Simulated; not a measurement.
Do energy and pressure agree? Two volumes of CdS (P3m1, 4 atoms in the cell)

```yaml
crystal:
  lattice:
    - [2.07621, -3.59610, 0.00000]
    - [2.07621, 3.59610, 0.00000]
    - [0.00000, 0.00000, 6.74016]
  atoms:
    - { symbol: Cd, position: [0.66667, 0.33333, 0.50742] }
    - { symbol: Cd, position: [0.33333, 0.66667, 0.00000] }
    - { symbol: S, position: [0.66667, 0.33333, 0.87700] }
    - { symbol: S, position: [0.33333, 0.66667, 0.37700] }
```

Method of the run: PBEsol, default PAW files made with PBE (plane waves).

Settings: basis.ecutwfc = 74.2 Ry; kpoints.mp_grid.grid = 7 7 4; hamiltonian.xc = pbesol; hamiltonian.pseudopotentials = {kind: paw} (the program's default PAW files); scf.occupations.method = fermi_dirac; scf.occupations.width = 0.0015 Ry. This cutoff ends a ladder whose last two steps agree within 1 meV/atom.

The second cell is the first with its lattice scaled by 0.98, at the same fractional positions.

The starting cell has typed, rounded lattice constants, without a prior relaxation at this level. Its lattice was rescaled by up to half a per cent. One atom was moved a little off its site on purpose. The program's pressure includes its estimate of the finite-basis (Pulay) stress.

| cell | volume (Å³/atom) | pressure (GPa) | F less the first cell's (meV/atom) |
|---|---|---|---|
| first | 25.1619 | -1.05 | 0.00 |
| second | 23.6822 | 2.89 | ? |

Question: Estimate the energy of the second cell from the pressures, and the bulk modulus between the two volumes.

Answer: With P = −dF/dV, the trapezoid gives ΔF ≈ −(P₁ + P₂)/2 · ΔV = −(0.920 GPa) · (-1.4797 Å³) = 8.50 meV/atom (1 eV/Å³ = 160.22 GPa). The modulus at fixed fractional positions is B = −ΔP/Δln V = 65 GPa, a mean over the interval. P(V) is curved, so the trapezoid lies high by about |ΔV|³·B·(1 + B′)/(12·V̄²) = 0.92 meV/atom for an assumed B′ = 4, which leaves 7.58 meV/atom. The runs gave 7.49 meV/atom, a miss of 0.09 meV/atom. Cases were kept where this miss is small, so the page shows the method and is no test of it.

Left out of this page: 15 runs of the series outside the window shown, repeating another row's setting, or not comparable.

Keys are those of the program.
